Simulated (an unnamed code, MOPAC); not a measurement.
The molecule AlF-, multiplicity 2 (lowest of 2S+1 = 2, 4 at CCSD(T)/def2-TZVPP on PBE0 minima; our sources give no spin for the ground state, which may be another).

The constants come from a fifth-degree fit in 1/R (seven points, main isotopes). In def2 and cc sets the state is the lowest found near the PBE0 minimum, followed along R.

Correlated levels freeze the cores. CBS(a, b) extrapolates the correlation energy as X⁻³ and adds the Hartree–Fock energy of set b. The state that PM3 reach isn't checked.

Run with the unnamed code; MOPAC for PM3 (differences of heats of formation). Values without a source in brackets are computed.

```
level                                          r_e (Å)  ω_e (cm⁻¹)  ω_e x_e (cm⁻¹)
---------------------------------------------  -------  ----------  --------------
PM3                                              1.715         854             6.3
B3LYP/def2-TZVPP                                 1.743         623             5.1
wB97M-V/def2-TZVPP                               1.743         628             4.9
CCSD/aug-cc-pV(T+d)Z                             1.705         687             5.8
CCSD/aug-cc-pV(Q+d)Z                             1.697           ?             5.8
CCSD(T)/def2-QZVPP                               1.719         673             5.3
CCSD(T)/CBS(aug-cc-pV(T+d)Z, aug-cc-pV(Q+d)Z)    1.703         693             5.6
CCSD(T)/CBS(def2-TZVPP, def2-QZVPP)                  ?           ?             5.4
```

Task: Some entries are withheld; supply them.

Result: 
- CCSD(T)/CBS(def2-TZVPP, def2-QZVPP), r_e (Å): 1.722
- CCSD(T)/CBS(def2-TZVPP, def2-QZVPP), ω_e (cm⁻¹): 667
- CCSD/aug-cc-pV(Q+d)Z, ω_e (cm⁻¹): 703
